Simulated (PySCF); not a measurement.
Gas-phase reaction: SnO2 + Sn(OH)2 + 3 Cl2 → 2 SnHCl3 + 4 O

Method: PySCF energies plus ideal-gas RRHO corrections (1 bar). † marks an energy on the PBE0/def2-TZVP geometry and frequencies; other levels use their own. MP2 and CCSD(T) freeze the core. Open shells (unrestricted): O (multiplicity 3); the rest are closed-shell singlets. Spin-orbit splitting is ignored; it lowers the true energy and changes the entropy of O. B3LYP is the form with VWN-RPA correlation. Sn: scalar-relativistic def2 core potential, no spin-orbit coupling. SnO2, Sn(OH)2, SnHCl3: computed as isolated molecules; such fragments, hydroxides, amides, oligomers or adducts are transient or little studied in the gas. MP2 isn't extrapolated to the basis-set limit. CCSD(T) isn't extrapolated to the basis-set limit. Warning, large T1 diagnostic: SnO2 (CCSD(T)/def2-SVP†, CCSD(T)/def2-TZVPP†).

| level | ΔH°(298 K), kJ |
|---|---|
| B3LYP/def2-TZVP† | … |
| CCSD(T)/def2-SVP† | 350 |
| CCSD(T)/def2-TZVPP† | … |
| MP2/def2-SVP† | … |
| MP2/def2-TZVPP† | 725 |
| PBE/def2-SVP | 752 |
| PBE0/def2-QZVP† | 630 |

Problem. Complete the blanks.

Solution. 
- B3LYP/def2-TZVP†, ΔH°(298 K), kJ: 678
- CCSD(T)/def2-TZVPP†, ΔH°(298 K), kJ: 577
- MP2/def2-SVP†, ΔH°(298 K), kJ: 450
